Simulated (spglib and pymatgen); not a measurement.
Zn$_{12}$Pt$_{7}$ structure problem

Space group Pbam (No. 55); a = 6.981 Å, b = 28.779 Å, c = 2.778 Å, α = β = γ = 90.00°

```
atom  site  symmetry       x       y       z
----  ----  --------  ------  ------  ------
Zn      4h       ..m  0.3762  0.4286  0.5000
Zn      4h       ..m  0.3621  0.2839  0.5000
Zn      4h       ..m  0.3170  0.0078  0.5000
Zn      4h       ..m  0.1316  0.3568  0.5000
Zn      4h       ..m  0.2544  0.1008  0.5000
Zn      4h       ..m  0.2304  0.1992  0.5000
Pt      4g       ..m  0.0372  0.4326  0.0000
Pt      4g       ..m  0.0408  0.2810  0.0000
Pt      4g       ..m  0.4956  0.3558  0.0000
Pt      2a     ..2/m  0.0000  0.0000  0.0000
```

Problem. List the strongest reflections for neutron radiation (λ = 1.5401 Å).

Solution. Simulated powder pattern, neutron, λ = 1.5401 Å (kinematic, ideal powder, no thermal factors, coherent scattering alone; the 30 strongest lines at most, above 1 %, up to 2θ = 90°):

| 2θ (°) | I/Imax (%) | hkl |
|---|---|---|
| 25.11 | 19 | (170) |
| 25.49 | 6.3 | (200) |
| 39.17 | 15 | (320) |
| 39.69 | 16 | (1 12 0) |
| 40.58 | 9.0 | (2 10 0) |
| 41.26 | 100 | (171) |
| 41.50 | 51 | (201) |
| 44.00 | 25 | (0 14 0) |
| 44.51 | 17 | (251) |
| 44.70 | 46 | (370) |
| 45.33 | 6.2 | (0 10 1) |
| 51.54 | 13 | (2 14 0) |
| 51.99 | 9.3 | (1 12 1) |
| 62.08 | 22 | (2 14 1) |
| 62.81 | 11 | (401) |
| 67.35 | 24 | (002) |
| 71.72 | 6.5 | (4 10 1) |
| 73.11 | 6.3 | (172) |
| 76.58 | 15 | (521) |
| 76.58 | 13 | (2 19 1) |
| 79.02 | 30 | (1 21 1) |
| 79.85 | 37 | (4 14 1)+(2 20 1) |
| 80.77 | 9.9 | (322) |
| 81.11 | 11 | (1 12 2) |
| 81.40 | 14 | (3 21 0)+(5 13 0) |
| 81.59 | 8.2 | (581) |
| 81.69 | 6.3 | (2 10 2) |
| 84.01 | 20 | (0 14 2) |
| 84.50 | 37 | (372) |
| 89.59 | 13 | (2 14 2) |

Structure: Materials Project mp-30857, relaxed with DFT. Analysis: spglib and pymatgen, 0.01 Å.
